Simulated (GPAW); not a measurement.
Band structure of CdS (P1, 2 atoms in the cell).

```
CdS
1.0
    0.00000     2.94295     2.94295
    2.94295     0.00000     2.94295
    2.94295     2.94295     0.00000
Cd S
1 1
Direct
  0.99446   0.00244   0.99792
  0.25554   0.24756   0.25208
```

Level of theory: PBE, GPAW PAW datasets PBE (gpaw-data 1.0.1) (plane waves; GPAW).

Settings: mode = pw; ecut = 550 eV; xc = PBE; kpts = 7 7 7; mesh shift (steps) = 0 0 0; occupations.name = fermi-dirac; occupations.width = 0.05 eV; nbands = -6; convergence.forces = 0.001 eV/Å; convergence.bands = -4; symmetry.symmorphic = false; symmetry.tolerance = 0.0005; maxiter = 100; bandpath_npoints = 40.

The starting cell comes from a database of computed structures (which also holds hypothetical and non-ambient phases and stackings), without a prior relaxation at this level. Its atoms were displaced at random from the sites of space group no. 216.

### Question
Predict the gap along the standard path and the places of the band edges.

### Answer
The gap along the path is 1.06 eV, direct at Γ to within 0.01 eV.

Levels in eV from the top of the valence band on the SCF mesh, bands 6 to 13:
```csv
point,6,7,8,9,10,11,12,13
Γ,-7.16,-0.03,-0.01,0.00,1.06,6.47,6.48,6.51
X,-6.74,-3.85,-1.82,-1.81,3.57,4.31,9.06,10.50
W,-6.57,-3.79,-2.20,-2.10,5.28,5.41,7.13,8.02
K,-6.62,-3.82,-2.43,-1.48,4.18,5.36,8.38,8.95
L,-6.80,-4.19,-0.75,-0.67,2.89,6.84,7.01,7.32
U,-6.62,-3.79,-2.41,-1.49,4.14,5.38,8.36,8.99
```
